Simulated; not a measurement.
## Al2Se2 monolayer in a perpendicular field

What dipole does a perpendicular field induce in the Al2Se2 monolayer, and does the gap follow? A positive field points along +c.

Calculated with an electronic-structure code; plane-wave DFT, PBE-D3(BJ), built-in PAW.

## (1) Set-up

The cell holds 4 atoms: 2 Se and 2 Al. Its edges and angles: a = 3.806 Å, b = 3.806 Å, c = 40.040 Å, α = 90.0°, β = 90.0°, γ = 120.0°. Vacuum lies along c.

## (2) Relaxation

The starting cell is a guess, so the in-plane lattice and the atoms are relaxed first, with the slab cut off from its images along the normal.

Input file input.yaml:

```yaml
crystal:
  lattice:
    - [3.8064, 0.0, 0.0]
    - [-1.9032, 3.296439097, 0.0]
    - [0.0, 0.0, 40.04041475]
  atoms:
    - { symbol: Se, position: [0.3333333333, 0.6666666667, 0.4433021014] }
    - { symbol: Al, position: [0.0, 0.0, 0.4697805328] }
    - { symbol: Al, position: [0.0, 0.0, 0.5302194672] }
    - { symbol: Se, position: [0.3333333333, 0.6666666667, 0.5566978986] }
  periodic: [true, true, false]
kpoints:
  mp_grid: { grid: [12, 12, 1] }
hamiltonian:
  xc: pbe
  dispersion: d3bj
scf:
  occupations: { method: fermi_dirac, width: 0.05 }
  convergence: { dr2_threshold: 1.0e-09 }
relax:
  f_tol: 0.004
  max_steps: 90
  cell: {}
output:
  write_potential: true
  write_density: true
  volumetric_format: npy
```

On the command line:

```bash
> dft run input.yaml --threads 2 --pin off --max-ram 3072MiB --backend cpu --events-out ev --progress --plain --runs-dir out
```

Numbers of over 12 decimals in the logs are rounded to 6 here.

What it wrote:

```text
Warning: relax.cell: scf.convergence.dr2_threshold = 1e-9 eV is looser than the 1.89193583098e-10 eV advised for a relaxation that steers and ends on the stress (1e-10 eV for each atom of the cell: 4, times the square of relax.cell.stress_2d_tol = 0.05 N/m over 14.5 Å (the atoms' height at the walk's start and 5 Å past either face), 3.439e-2 GPa, over a crystal's default 0.05). What an SCF threshold leaves in a stress goes as its square root, and in the free energy as the threshold itself, and one threshold admits the most on a small cell: [figures from the program's tests cut] Set scf.convergence.dr2_threshold to 1.89193583098e-10 eV or tighter. [rest of the remark cut]
Engine: dft, x86_64-unknown-linux-gnu
Pseudopotentials: kind: paw
Pseudopotential: Se, paw, valence charge 16, recommended cutoff 420 eV (normal), Se.paw
Pseudopotential: Al, paw, valence charge 3, recommended cutoff 420 eV (normal), Al.paw
Functional definition: PBE
  parameter kappa = 0.804
  parameter beta = 0.066725
  exchange = pbe_x(kappa = kappa, mu = beta*pi^2/3)
  correlation = pbe_c(beta = beta)
Crystal: 4 atoms, lattice volume = 502.410 Å³
Basis set: ecut = 420 eV, 9841 PW (Γ), exchange–correlation on 54×54×540 points (8 copies of the dense FFT grid, shifted against one another)
Bands: 23, of which v1, the nominal top of the filled ones, is band 19 counted from 1 (18 counted from 0)
Symmetry: 12 space group operations
Space group: P-6m2 (ITA 187), of the structure as read, at distance tolerance 7.9e-5 Å
k-points: 19 of 144 (time reversal used)
Non-local potential: Se, projectors of the file, l = 0: 2, l = 1: 2, l = 2: 3, l = 3: 1
Non-local potential: Al, projectors of the file, l = 0: 2, l = 1: 2, l = 2: 1
PAW form: soft (Blöchl's): semilocal exchange-correlation on the pseudo side does not see the compensation charge
PAW one-centre angular grid: Se, 590 points (default); XC on 64 Gauss nodes
PAW one-centre angular grid: Al, 110 points (default); XC on 64 Gauss nodes
Initial density: superposition of atomic densities (neutral atoms: chi_scale 0, normalization atom), corrected by the library's trained network
Initial wavefunctions: pseudopotential atomic-orbital guess
Functional: x = pbe(κ = 0.804, μ = 0.219515), c = pbe(β = 0.066725)
SCF iter   1: F=—  HF=-12016.751390 eV  |F-HF|=—  |Δ(HF+E_count)|=         —  Δρ=9.35e-4  dr2=9.81e-3  ethr=1.77e-3  ⟨swp⟩=12.8  Hψ=3094  notcnv=0
preconditioner: auto → Resta (q_TF=auto, 1.774 Å⁻¹)  ε∞=1.6  [insulator: Δε(μ)=1.673 eV  Ē_g=9.022 eV  σ=0.050 eV  W_gap=1.00  n_scr=22 (ndim 8)  ℏωp=7.0 eV  f_vac=0.785  D(μ)=0.00/eV (n_scr^D=0)  ε∞_Penn≈1.6  vacuum switching on, ρ_ref=5.9e-3 e/Å³]
SCF iter   2: F=—  HF=-12016.749816 eV  |F-HF|=—  |Δ(HF+E_count)|=   1.57e-3  Δρ=3.97e-4  dr2=2.21e-3  ethr=2.58e-5  ⟨swp⟩=3.2  Hψ=996  notcnv=0
SCF iter   3: F=—  HF=-12016.749706 eV  |F-HF|=—  |Δ(HF+E_count)|=   1.10e-4  Δρ=2.20e-4  dr2=2.69e-4  ethr=5.82e-6  ⟨swp⟩=3.1  Hψ=659  notcnv=0
SCF iter   4: F=—  HF=-12016.749920 eV  |F-HF|=—  |Δ(HF+E_count)|=   2.13e-4  Δρ=8.14e-5  dr2=3.36e-5  ethr=7.08e-7  ⟨swp⟩=2.6  Hψ=659  notcnv=0
SCF iter   5: F=—  HF=-12016.750036 eV  |F-HF|=—  |Δ(HF+E_count)|=   1.17e-4  Δρ=1.41e-5  dr2=1.10e-6  ethr=8.83e-8  ⟨swp⟩=2.8  Hψ=698  notcnv=0
SCF iter   6: F=—  HF=-12016.750047 eV  |F-HF|=—  |Δ(HF+E_count)|=   1.07e-5  Δρ=2.44e-6  dr2=4.88e-8  ethr=2.90e-9  ⟨swp⟩=3.2  Hψ=934  notcnv=0
SCF iter   7: F=—  HF=-12016.750047 eV  |F-HF|=—  |Δ(HF+E_count)|=   2.82e-8  Δρ=8.01e-7  dr2=5.18e-9  ethr=1.28e-10  ⟨swp⟩=2.9  Hψ=972  notcnv=0
SCF iter   8: F=-12016.750047 eV  HF=-12016.750047 eV  |F-HF|=1.71e-9  |Δ(HF+E_count)|=   3.10e-8  Δρ=2.04e-7  dr2=2.88e-10  ethr=2.63e-12  ⟨swp⟩=11.4  Hψ=2961  notcnv=0
SCF 1 converged in 8 iterations: F = -12016.750047 eV  dr2 = 2.88e-10
  greatest PAW one-centre occupation: 1.000 electrons in one spin orbital (limit 2), on the Se atom at site 3 (counted from 0), in its partial waves of l = 2
relax step   1: F+E_penalty+E_count = -12016.75004729 eV  Δ(F+E_penalty+E_count) = +0.000e0 eV  max|allowed force component| = 6.148e-1 eV/Å  Δτ_max = 0.0000 Å  P = -0.045 N/m  Ω = 502.410 Å³  fix = [c, alpha, beta]  reactions: c -0.000 N/m  (8 SCF iters, accepted)
Crystal: 4 atoms, lattice volume = 488.329 Å³
Basis set: ecut = 420 eV, 9601 PW (Γ), exchange–correlation on 54×54×540 points (8 copies of the dense FFT grid, shifted against one another)
Initial density: handed on by an earlier stage of this run
Initial wavefunctions: those handed on with the density
iter 1 solved again at ethr=3.40e-4 eV; its pass at ethr=3.10e-3 eV (dr2=1.29e-1 eV) is discarded
SCF iter   1: F=—  HF=-12016.920021 eV  |F-HF|=—  |Δ(HF+E_count)|=         —  Δρ=3.92e-3  dr2=1.34e-1  ethr=3.40e-4  ⟨swp⟩=2.1  Hψ=3634  notcnv=0
preconditioner: auto → Resta (q_TF=auto, 1.783 Å⁻¹)  ε∞=1.6  [insulator: Δε(μ)=2.058 eV  Ē_g=8.909 eV  σ=0.050 eV  W_gap=1.00  n_scr=22 (ndim 8)  ℏωp=7.1 eV  f_vac=0.774  D(μ)=0.00/eV (n_scr^D=0)  ε∞_Penn≈1.6  vacuum switching on, ρ_ref=5.8e-3 e/Å³]
SCF iter   2: F=—  HF=-12016.900432 eV  |F-HF|=—  |Δ(HF+E_count)|=   1.96e-2  Δρ=1.85e-3  dr2=4.39e-2  ethr=3.40e-4  ⟨swp⟩=3.9  Hψ=758  notcnv=0
SCF iter   3: F=—  HF=-12016.893120 eV  |F-HF|=—  |Δ(HF+E_count)|=   7.31e-3  Δρ=1.13e-3  dr2=7.10e-3  ethr=1.15e-4  ⟨swp⟩=3.2  Hψ=924  notcnv=0
SCF iter   4: F=—  HF=-12016.892547 eV  |F-HF|=—  |Δ(HF+E_count)|=   5.73e-4  Δρ=4.20e-4  dr2=6.87e-4  ethr=1.87e-5  ⟨swp⟩=2.4  Hψ=599  notcnv=0
SCF iter   5: F=—  HF=-12016.892539 eV  |F-HF|=—  |Δ(HF+E_count)|=   7.80e-6  Δρ=9.32e-5  dr2=6.48e-5  ethr=1.81e-6  ⟨swp⟩=3.2  Hψ=973  notcnv=0
SCF iter   6: F=—  HF=-12016.892592 eV  |F-HF|=—  |Δ(HF+E_count)|=   5.28e-5  Δρ=1.68e-5  dr2=3.29e-6  ethr=1.71e-7  ⟨swp⟩=3.1  Hψ=840  notcnv=0
SCF iter   7: F=—  HF=-12016.892603 eV  |F-HF|=—  |Δ(HF+E_count)|=   1.09e-5  Δρ=3.76e-6  dr2=6.47e-8  ethr=8.65e-9  ⟨swp⟩=3.2  Hψ=789  notcnv=0
SCF iter   8: F=—  HF=-12016.892603 eV  |F-HF|=—  |Δ(HF+E_count)|=   1.20e-7  Δρ=6.16e-7  dr2=2.35e-9  ethr=1.70e-10  ⟨swp⟩=3.0  Hψ=736  notcnv=0
SCF iter   9: F=-12016.892603 eV  HF=-12016.892603 eV  |F-HF|=3.33e-10  |Δ(HF+E_count)|=   1.80e-9  Δρ=9.32e-8  dr2=4.22e-11  ethr=2.63e-12  ⟨swp⟩=11.0  Hψ=2964  notcnv=0
SCF 2 converged in 9 iterations: F = -12016.892603 eV  dr2 = 4.22e-11
relax step   2: F+E_penalty+E_count = -12016.89260269 eV  Δ(F+E_penalty+E_count) = -1.426e-1 eV  max|allowed force component| = 3.108e-1 eV/Å  Δτ_max = 0.1945 Å  P = -0.920 N/m  Ω = 488.329 Å³  energy of the carried Pulay correction = +3.950e-4 eV  fix = [c, alpha, beta]  reactions: c -0.000 N/m  (9 SCF iters, accepted)
[...]
preconditioner: auto → Resta (q_TF=auto, 1.783 Å⁻¹)  ε∞=1.6  [insulator: Δε(μ)=2.036 eV  Ē_g=8.892 eV  σ=0.050 eV  W_gap=1.00  n_scr=22 (ndim 8)  ℏωp=7.1 eV  f_vac=0.777  D(μ)=0.00/eV (n_scr^D=0)  ε∞_Penn≈1.6  vacuum switching on, ρ_ref=5.7e-3 e/Å³]
SCF iter   2: F=—  HF=-12016.899602 eV  |F-HF|=—  |Δ(HF+E_count)|=   2.19e-4  Δρ=1.81e-4  dr2=4.51e-4  ethr=3.60e-6  ⟨swp⟩=2.0  Hψ=548  notcnv=0
SCF iter   3: F=—  HF=-12016.899527 eV  |F-HF|=—  |Δ(HF+E_count)|=   7.45e-5  Δρ=8.61e-5  dr2=5.23e-5  ethr=1.19e-6  ⟨swp⟩=2.7  Hψ=567  notcnv=0
SCF iter   4: F=—  HF=-12016.899569 eV  |F-HF|=—  |Δ(HF+E_count)|=   4.15e-5  Δρ=2.66e-5  dr2=3.41e-6  ethr=1.38e-7  ⟨swp⟩=3.0  Hψ=679  notcnv=0
SCF iter   5: F=—  HF=-12016.899579 eV  |F-HF|=—  |Δ(HF+E_count)|=   1.02e-5  Δρ=6.14e-6  dr2=1.92e-7  ethr=8.97e-9  ⟨swp⟩=3.2  Hψ=929  notcnv=0
SCF iter   6: F=—  HF=-12016.899579 eV  |F-HF|=—  |Δ(HF+E_count)|=   1.53e-7  Δρ=7.86e-7  dr2=3.56e-9  ethr=5.04e-10  ⟨swp⟩=2.6  Hψ=654  notcnv=0
SCF iter   7: F=-12016.899579 eV  HF=-12016.899579 eV  |F-HF|=1.10e-9  |Δ(HF+E_count)|=   1.16e-8  Δρ=2.27e-7  dr2=2.25e-10  ethr=2.63e-12  ⟨swp⟩=11.2  Hψ=3047  notcnv=0
SCF 3 converged in 7 iterations: F = -12016.899579 eV  dr2 = 2.25e-10
relax step   3: F+E_penalty+E_count = -12016.89957920 eV  Δ(F+E_penalty+E_count) = -6.977e-3 eV  max|allowed force component| = 5.626e-2 eV/Å  Δτ_max = 0.0131 Å  P = -0.409 N/m  Ω = 486.980 Å³  energy of the carried Pulay correction = +4.334e-4 eV  fix = [c, alpha, beta]  reactions: c -0.000 N/m  (7 SCF iters, accepted)
[...]
relax step   4: F+E_penalty+E_count = -12016.90075375 eV  Δ(F+E_penalty+E_count) = -1.175e-3 eV  max|allowed force component| = 9.529e-3 eV/Å  Δτ_max = 0.0041 Å  P = -0.064 N/m  Ω = 484.106 Å³  energy of the carried Pulay correction = +5.156e-4 eV  fix = [c, alpha, beta]  reactions: c -0.000 N/m  (7 SCF iters, accepted)
[...]
relax step   5: F+E_penalty+E_count = -12016.90081678 eV  Δ(F+E_penalty+E_count) = -6.304e-5 eV  max|allowed force component| = 3.070e-3 eV/Å  Δτ_max = 0.0013 Å  P = -0.003 N/m  Ω = 483.418 Å³  energy of the carried Pulay correction = +5.354e-4 eV  fix = [c, alpha, beta]  reactions: c -0.000 N/m  (6 SCF iters, accepted)
Basis set: ecut = 420 eV, 9493 PW (Γ), exchange–correlation on 50×50×540 points (8 copies of the dense FFT grid, shifted against one another)
Initial wavefunctions: pseudopotential atomic-orbital guess (no wavefunctions were taken with the density)
iter 1 solved again at ethr=1.95e-7 eV; its pass at ethr=3.10e-3 eV (dr2=7.39e-5 eV) is discarded
SCF iter   1: F=—  HF=-12016.900416 eV  |F-HF|=—  |Δ(HF+E_count)|=         —  Δρ=8.74e-6  dr2=6.00e-8  ethr=1.95e-7  ⟨swp⟩=5.9  Hψ=4678  notcnv=0
preconditioner: auto → Resta (q_TF=auto, 1.786 Å⁻¹)  ε∞=1.6  [insulator: Δε(μ)=2.050 eV  Ē_g=8.919 eV  σ=0.050 eV  W_gap=1.00  n_scr=22 (ndim 8)  ℏωp=7.2 eV  f_vac=0.776  D(μ)=0.00/eV (n_scr^D=0)  ε∞_Penn≈1.6  vacuum switching on, ρ_ref=5.8e-3 e/Å³]
SCF iter   2: F=—  HF=-12016.900381 eV  |F-HF|=—  |Δ(HF+E_count)|=   3.48e-5  Δρ=4.59e-6  dr2=3.15e-8  ethr=1.58e-10  ⟨swp⟩=4.5  Hψ=1274  notcnv=0
SCF iter   3: F=—  HF=-12016.900381 eV  |F-HF|=—  |Δ(HF+E_count)|=   1.54e-7  Δρ=1.85e-6  dr2=2.32e-8  ethr=8.28e-11  ⟨swp⟩=2.4  Hψ=650  notcnv=0
SCF iter   4: F=—  HF=-12016.900381 eV  |F-HF|=—  |Δ(HF+E_count)|=   1.40e-8  Δρ=7.36e-7  dr2=1.24e-9  ethr=6.11e-11  ⟨swp⟩=2.8  Hψ=622  notcnv=0
SCF iter   5: F=-12016.900381 eV  HF=-12016.900381 eV  |F-HF|=3.29e-10  |Δ(HF+E_count)|=   4.04e-9  Δρ=1.81e-7  dr2=4.10e-11  ethr=2.63e-12  ⟨swp⟩=14.4  Hψ=3164  notcnv=0
SCF 6 converged in 5 iterations: F = -12016.900381 eV  dr2 = 4.10e-11
  greatest PAW one-centre occupation: 1.000 electrons in one spin orbital (limit 2), on the Se atom at site 0 (counted from 0), in its partial waves of l = 2
relax step   6: F+E_penalty+E_count = -12016.90038133 eV  Δ(F+E_penalty+E_count) = +4.355e-4 eV  max|allowed force component| = 3.097e-3 eV/Å  Δτ_max = 0.0000 Å  P = -0.009 N/m  Ω = 483.418 Å³  fix = [c, alpha, beta]  reactions: c -0.000 N/m  stress off target by 9.08e-3 N/m on what of the cell is left free  SCF on the basis re-selected at this cell (its energy is not comparable with the rows above)  (5 SCF iters)
basis re-selected at this cell: Δ(F+E_penalty+E_count) = +4.355e-4 eV, ΔP = -0.006 N/m vs the last step (what re-selecting the basis moved, of the pressure what is left beyond the Pulay correction that the steps carried, after the strain that the cell walked since its last selection, with what the two solves' SCF thresholds leave and, on support functions, any second-order correction that the steps lacked; it is no measure of the basis error at this ecutwfc). The dense FFT grid was sized anew with the basis: this SCF ran on 25×25×270 points, the steps before it on 27×27×270, so part of this shift can come from that change (see relax.cell in the input reference). [rest of the remark cut]
WARN: The output density's exchange-correlation potential varies sharply where the density is thin. Do not read a vacuum level from v_tot or v_xc, or from such a field of the output density. On a cell that repeats whose density bears no net charge and no dipole along the vacuum's axis use v_es (v_loc + v_h of the components); under efield.dipole_correction with no amplitude use v_es + v_field, which holds any externa [...]
SCF converged after 5 iterations
Free energy (F): -12016.900381 eV
Harris-Foulkes:  -12016.900381 eV  (|F-HF|=3.29e-10)
Internal energy: -12016.900381 eV  (E = F + TS)
E sigma→0 (E₀):  -12016.900381 eV
Fermi energy:    -4.804458 eV
--- Per-component energies (eV) ---
  E_band       = -1242.877260
  E_kinetic    = 282.433424
  E_local      = -84883.749575  (includes V_loc(G=0)·N_el)
  E_nonlocal   = -1171.231030
  E_hartree    = 42175.818521
  E_xc         = -287.527715
  E_vxc        = -253.687925  (∫ρ·V_xc dr)
  E_paw        = -4756.734158  (= ΣΔE_a)
  E_vpaw       = 431.722101  (= ΣTr[D̂ρ^β])
  E_aug_tail   = -0.001184  (compensation charges beyond the density's cutoff)
  E_ewald      = 36624.965013
  E_disp       = -0.873677  (pairwise vdW)
  E_smearing   = -0.000000  (= −TS)
  E_closure    = -0.000000  (closes the sum)
  Σ components = -12016.900381   (vs F -12016.900381, Δ=0.00e0)
--- Forces (eV/Å), atoms counted from 1 ---
  atom   1  Se     0.00000000     0.00000000    -0.00030821
  atom   2  Al     0.00000000    -0.00000000     0.00309742
  atom   3  Al     0.00000000    -0.00000000    -0.00309742
  atom   4  Se     0.00000000     0.00000000     0.00030821
  max |Σ_I F_I| component: 1.20e-16 eV/Å
--- 2D stress c σ (N/m, compression-positive) ---
       -0.009082       0.000000       0.000000
        0.000000      -0.009082       0.000000
        0.000000       0.000000       0.000000
  P = ½ c Tr σ = -0.0091 N/m
--- Band table (eV; the first three rows and the last of 19) ---
  k-point 0: bands = [... 15 lower, -6.5573, -6.4894, -6.4894, -6.0367, -2.8685, -2.1862, -0.7065, -0.7065]
  k-point 1: bands = [... 15 lower, -6.9800, -6.6611, -6.5864, -5.9477, -2.4342, -1.7888 (-1.7888°), -1.0574, -0.5771]
  k-point 2: bands = [... 15 lower, -7.8550, -6.9182, -6.8287, -5.8791, -2.1268, -1.8660, -0.6577, -0.4757]
  k-point 18: bands = [... 15 lower, -9.4929, -7.9620, -7.3142, -6.8164, -3.7928, -1.6098, -1.5558, -0.5511]
  ° read free of the cell's end (the report's vacuum.weakly_bound_levels)
--- Relaxed structure (5 steps of the walk, 5 accepted, 1 SCFs on fresh bases) ---
  F+E_penalty+E_count = -12016.90038133 eV   max|allowed force component| = 3.097e-3 eV/Å   (the final SCF, on the basis selected at the relaxed cell)
  cell:  # Å, volume = 483.4180 Å³
    - [3.733763, 0, 0.0]
    - [-1.866882, 3.233534, 0.0]
    - [0.0, 0.0, 40.04041475]
  atoms:
    - { symbol: Se, position: [0.333333, 0.666667, 0.438639] }
    - { symbol: Al, position: [0.0, -2.7755575615628914e-17, 0.467969] }
    - { symbol: Al, position: [0.0, -2.7755575615628914e-17, 0.532031] }
    - { symbol: Se, position: [0.333333, 0.666667, 0.561361] }
```

Wall time 35 s (2 threads of Intel Xeon Platinum 8559C (Emerald Rapids), shared host); peak memory 0.75 GiB.

Step by step:

```tsv
step	energy less that of the first step (eV)	largest force component (eV/Å)	volume (Å³)
1	0.0000	0.6148	502.41
2	-0.1426	0.3108	488.33
3	-0.1495	0.0563	486.98
4	-0.1507	0.0095	484.11
5	-0.1508	0.0031	483.42
6*	-0.1503	0.0031	483.42
```

Relaxation steps marked * repeat the geometry before them on a plane-wave basis chosen anew for their cell, so energy and pressure can jump there.

The run keeps the 12 symmetry operations that it works with, so distortions that break them were not tested.

```tsv
cell as run	before	after	change
a (Å)	3.806	3.734	-1.9 %
b (Å)	3.806	3.734	-1.9 %
```

The atoms that moved most (Å, along periodic axes as changes of fractional coordinates times the final cell, across vacuum about the mean position):

```tsv
atom	dx	dy	dz	length
Se4	0.000	0.000	0.187	0.187
Se1	0.000	0.000	-0.187	0.187
Al2	0.000	0.000	-0.073	0.073
Al3	0.000	0.000	0.073	0.073
```

Final coordinates:

```cif
data_structure
_symmetry_space_group_name_H-M 'P 1'
_symmetry_Int_Tables_number 1
_cell_length_a 3.7338
_cell_length_b 3.7338
_cell_length_c 40.0404
_cell_angle_alpha 90.000
_cell_angle_beta 90.000
_cell_angle_gamma 120.000
_cell_volume 483.42
loop_
_atom_site_label
_atom_site_type_symbol
_atom_site_fract_x
_atom_site_fract_y
_atom_site_fract_z
_atom_site_occupancy
Se1 Se 0.33333 0.66667 0.43864 1
Al2 Al 0.00000 0.00000 0.46797 1
Al3 Al 0.00000 0.00000 0.53203 1
Se4 Se 0.33333 0.66667 0.56136 1
```

Numbers from this step:

```
gap on the k-mesh : 2.050 eV
```

The lattice constant a goes from 3.806 to 3.734 Å.

(Part 1 of 2 ends here.)

[Logs are printed without paths, hosts, clocks, repeated set-up lines and the standing remarks that a program may print on its own settings, such as how far it seeks lower states.]

[Hosts, paths, dates, database ids (printed as entryN), source tags and the programs' standing remarks are cut or masked in the printed files.]

[Maps of the electrostatic potential energy from the program leave out the sawtooth potential of an applied field or a dipole correction, so their vacuum need not be flat; planar profiles and work functions include it.]
